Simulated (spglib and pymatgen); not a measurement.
Space group Pmmm (No. 47); a = 3.8381 Å, b = 3.9461 Å, c = 11.7857 Å, α = β = γ = 90.00°

```tsv
atom	site	symmetry	x	y	z
Ba	2q	mm2	0.0000	0.0000	0.3184
Dy	1a	mmm	0.0000	0.0000	0.0000
Cu	2t	mm2	0.5000	0.5000	0.1461
Cu	1h	mmm	0.5000	0.5000	0.5000
O	2t	mm2	0.5000	0.5000	0.3393
O	2r	mm2	0.0000	0.5000	0.1200
O	1d	mmm	0.5000	0.0000	0.5000
O	2s	mm2	0.5000	0.0000	0.1212
```

Question: How many optical modes are there at Γ, of which symmetry, and which show in IR and Raman spectra?

Answer: Point group mmm, 13 atoms in the primitive cell, 39 modes. Γ = 5Ag + 5B2g + 5B3g + 8B1u + 8B2u + 8B3u. Acoustic: B1u + B2u + B3u. IR active: 7B1u + 7B2u + 7B3u. Raman active: 5Ag + 5B2g + 5B3g. Silent: none. (Labels as in phonopy's character tables, standard setting.)

The structure is the DFT-relaxed one (GGA, GGA+U or r2SCAN) of Materials Project entry mp-622105. By spglib and pymatgen, symprec 0.01 Å.
